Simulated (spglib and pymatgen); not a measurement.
Space group P6₃/mmc (No. 194); a = b = 8.443 Å, c = 8.578 Å, α = β = 90.00°, γ = 120.00°

| atom | site | symmetry | x | y | z |
|---|---|---|---|---|---|
| Hf | 12k | .m. | 0.2011 | 0.4022 | 0.0544 |
| Hf | 6h | mm2 | 0.5400 | 0.0800 | 0.2500 |
| Re | 6h | mm2 | 0.2209 | 0.1105 | 0.2500 |
| Re | 2a | -3m. | 0.0000 | 0.0000 | 0.0000 |
| B | 2c | -6m2 | 0.3333 | 0.6667 | 0.2500 |

The cell is strained by +3 % along [111]; perpendicular directions and fractional coordinates are kept.

### Question
What space group results, and how do the sites split?

### Answer
Monoclinic, point group 2/m (order 4, from 24), Pearson symbol mS56. (No energy is implied.) Sites in one of the equivalent settings:

Space group C2/c (No. 15); a = 8.569 Å, b = 14.624 Å, c = 8.710 Å, α = γ = 90.00°, β = 91.69°

```
atom  site  symmetry       x       y       z
----  ----  --------  ------  ------  ------
Hf      8f         1  0.3016  0.1005  0.4456
Hf      8f         1  0.0000  0.2011  0.5545
Hf      8f         1  0.3016  0.1005  0.0545
Hf      8f         1  0.1900  0.2700  0.2500
Hf      4e         2  0.0000  0.4600  0.2500
Re      8f         1  0.1657  0.0552  0.7500
Re      4e         2  0.0000  0.1105  0.2500
Re      4a        -1  0.0000  0.0000  0.0000
B       4e         2  0.0000  0.6667  0.2500
```

Coordinates from mp-1193562 of the Materials Project (computed, not measured). (spglib and pymatgen; tolerance 0.01 Å.)
